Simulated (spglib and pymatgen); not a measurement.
# Ba₆Ga₅N in R-3c

```cif
data_Ba36Ga30N6
_chemical_formula_sum 'Ba36 Ga30 N6'
_space_group_name_H-M_alt 'R-3c :H'
_space_group_IT_number 167
_space_group_name_Hall '-R 3 2"c'
_cell_length_a 7.96183
_cell_length_b 7.96183
_cell_length_c 42.05941
_cell_angle_alpha 90.000
_cell_angle_beta 90.000
_cell_angle_gamma 120.000
loop_
_atom_site_label
_atom_site_type_symbol
_atom_site_symmetry_multiplicity
_atom_site_Wyckoff_symbol
_atom_site_fract_x
_atom_site_fract_y
_atom_site_fract_z
_atom_site_occupancy
Ba1 Ba 36 f 0.10140 0.32591 0.03618 1
Ga1 Ga 18 e 0.19910 0.19910 0.75000 1
Ga2 Ga 12 c 0.00000 0.00000 0.19842 1
N1 N 6 b 0.00000 0.00000 0.00000 1
```

Task: Describe the stacking of atomic layers parallel to (012) and the surface mesh of an ideal cut.

Result: Surface mesh 7.962 Å × 14.754 Å, angle 90.0°, area 117.47 Å². The stacking repeats (up to a lateral shift) every 6.552 Å. Layers (atoms within 0.1 Å grouped), per mesh:

```json
[
 {"layer": "1", "height (Å)": "0.00", "atoms": "Ga2", "gap to next (Å)": "0.63"},
 {"layer": "2", "height (Å)": "0.63", "atoms": "Ga2 Ba2", "gap to next (Å)": "0.67"},
 {"layer": "3", "height (Å)": "1.30", "atoms": "Ga2", "gap to next (Å)": "0.67"},
 {"layer": "4", "height (Å)": "1.98", "atoms": "Ba2 Ga2", "gap to next (Å)": "0.63"},
 {"layer": "5", "height (Å)": "2.61", "atoms": "Ga2", "gap to next (Å)": "0.97"},
 {"layer": "6", "height (Å)": "3.58", "atoms": "Ba2", "gap to next (Å)": "0.81"},
 {"layer": "7", "height (Å)": "4.39", "atoms": "Ba2", "gap to next (Å)": "0.19"},
 {"layer": "8", "height (Å)": "4.58", "atoms": "N2", "gap to next (Å)": "0.19"},
 {"layer": "9", "height (Å)": "4.77", "atoms": "Ba2", "gap to next (Å)": "0.81"},
 {"layer": "10", "height (Å)": "5.58", "atoms": "Ba2", "gap to next (Å)": "0.97"}
]
```

The structure is the DFT-relaxed one (GGA, GGA+U or r2SCAN) of Materials Project entry mp-16859. Worked out with spglib and pymatgen to 0.01 Å.
